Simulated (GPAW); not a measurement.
GPAW 25.7.0, DFT, PBE, plane waves, PAW datasets of gpaw-data 1.0.1: Ga2BiAs, atoms displaced (from the phase in space group 115, mp-1018076), 4 atoms. Basis and mesh were picked for this test and aren't claimed converged.

* **cell**: 4.30, 4.30, 6.15 Å; 90, 90, 90°
* **distance to the nearest atom**: 2.52 to 2.69 Å
* **task**: scf
* **mode.name**: pw
* **mode.ecut**: 350 eV
* **xc**: PBE
* **k mesh**: 4×4×4
* **kpts.gamma**: true
* **occupations.name**: fermi-dirac
* **occupations.width**: 0.02 eV
* **convergence.density (electrons an electron)**: 1e-05
* **maxiter**: 150
* **parallel.kpt**: 2
* **parallel.band**: 1
* **parallel.domain**: 1
* **parallel.sl_auto**: false
* **parallel.augment_grids**: true
* **mixer.backend**: pulay (default)
* **mixer.method**: separate (default)
* **mixer.beta**: 0.05 (default)
* **mixer.nmaxold**: 5 (default)
* **mixer.weight**: 50 (default)
* **convergence.eigenstates (eV² an electron)**: 4e-08 (default)
* **convergence.energy (eV an electron)**: 0.0005 (default)
* **k-points after symmetry (base settings)**: 36
* **bands (base settings)**: 20
* **electrons (base settings)**: 26
* **plane waves (base settings)**: 1719
* **coarse grid (base settings)**: 20*20*27
* **symmetry operations (base settings)**: 1

One run each.

All on 2 ranks. Base settings, kept where nothing else is said: eigensolver.name = dav (default), eigensolver.niter = 2 (default) (eigensolver.blocksize, basis not set). The settings tried:
- eigensolver.name = rmm-diis, eigensolver.niter = 3 (default), eigensolver.blocksize = 1
- eigensolver.name = rmm-diis, eigensolver.niter = 5
- eigensolver.name = rmm-diis, eigensolver.niter = 3 (default)
- eigensolver.name = cg, eigensolver.niter = 4
- the base settings
- eigensolver.name = rmm-diis, eigensolver.niter = 1
- eigensolver.niter = 1
- eigensolver.name = rmm-diis, eigensolver.niter = 3 (default), eigensolver.blocksize = 32
- eigensolver.name = cg
- basis = dzp

**Question.** Which settings need the fewest SCF iterations, which the most, and do any fail to converge?

**Answer.** Fewest SCF iterations: eigensolver.name = rmm-diis, eigensolver.niter = 5 (22). Most among those that reach the base run's result: eigensolver.name = rmm-diis, eigensolver.niter = 1 (39). All converged.

```json
[
 {"setting": "eigensolver.name = rmm-diis, eigensolver.niter = 5", "SCF iterations": "22", "end": "converged"},
 {"setting": "eigensolver.niter = 1", "SCF iterations": "27", "end": "converged"},
 {"setting": "the base settings", "SCF iterations": "28", "end": "converged"},
 {"setting": "eigensolver.name = cg", "SCF iterations": "28", "end": "converged"},
 {"setting": "eigensolver.name = rmm-diis, eigensolver.niter = 3 (default), eigensolver.blocksize = 1", "SCF iterations": "28", "end": "converged"},
 {"setting": "eigensolver.name = rmm-diis, eigensolver.niter = 3 (default), eigensolver.blocksize = 32", "SCF iterations": "28", "end": "converged"},
 {"setting": "eigensolver.name = rmm-diis, eigensolver.niter = 3 (default)", "SCF iterations": "28", "end": "converged"},
 {"setting": "basis = dzp", "SCF iterations": "29", "end": "converged"},
 {"setting": "eigensolver.name = cg, eigensolver.niter = 4", "SCF iterations": "32", "end": "converged"},
 {"setting": "eigensolver.name = rmm-diis, eigensolver.niter = 1", "SCF iterations": "39", "end": "converged"}
]
```

An iteration's cost differs between solvers, so these counts don't give the time.
